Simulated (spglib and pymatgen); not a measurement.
Simulated powder pattern, Co Kα, λ = 1.79026 Å (kinematic, ideal powder, no thermal factors, no anomalous dispersion; the 14 strongest lines at most, above 1 %, up to 2θ = 90°):

```json
[
 {"2θ (°)": "33.00", "I/Imax (%)": "32"},
 {"2θ (°)": "35.79", "I/Imax (%)": "13"},
 {"2θ (°)": "40.19", "I/Imax (%)": "84"},
 {"2θ (°)": "41.90", "I/Imax (%)": "32"},
 {"2θ (°)": "49.47", "I/Imax (%)": "89"},
 {"2θ (°)": "51.51", "I/Imax (%)": "21"},
 {"2θ (°)": "52.94", "I/Imax (%)": "100"},
 {"2θ (°)": "58.14", "I/Imax (%)": "36"},
 {"2θ (°)": "69.22", "I/Imax (%)": "18"},
 {"2θ (°)": "78.61", "I/Imax (%)": "22"},
 {"2θ (°)": "81.36", "I/Imax (%)": "6.4"},
 {"2θ (°)": "83.18", "I/Imax (%)": "22"},
 {"2θ (°)": "85.22", "I/Imax (%)": "4.6"},
 {"2θ (°)": "87.93", "I/Imax (%)": "32"}
]
```

Problem. Which structure gives this pattern?
(A) Mn(BMo)2, P4/mbm (No. 127), a = b = 5.8261 Å, c = 3.1520 Å, α = β = γ = 90.00°
(B) Co(BMo)2, Immm (No. 71), a = 3.1549 Å, b = 4.5429 Å, c = 7.0799 Å, α = β = γ = 90.00°
(C) MnB4W3, Pmm2 (No. 25), a = 3.0698 Å, b = 3.1409 Å, c = 8.2745 Å, α = β = γ = 90.00°
(D) Ta(MnB2)2, Immm (No. 71), a = 3.0238 Å, b = 3.1650 Å, c = 12.9369 Å, α = β = γ = 90.00°

Solution. A, Mn(BMo)2, P4/mbm (No. 127), a = b = 5.8261 Å, c = 3.1520 Å, α = β = γ = 90.00°

Other candidates: Co(BMo)2, DFT-relaxed, Materials Project mp-1069105; Ta(MnB2)2, DFT-relaxed, Materials Project mp-1077930; MnB4W3, DFT-relaxed, Materials Project mp-1221699.

The structure is the DFT-relaxed one (GGA, GGA+U or r2SCAN) of Materials Project entry mp-1092278. By spglib and pymatgen, symprec 0.01 Å.
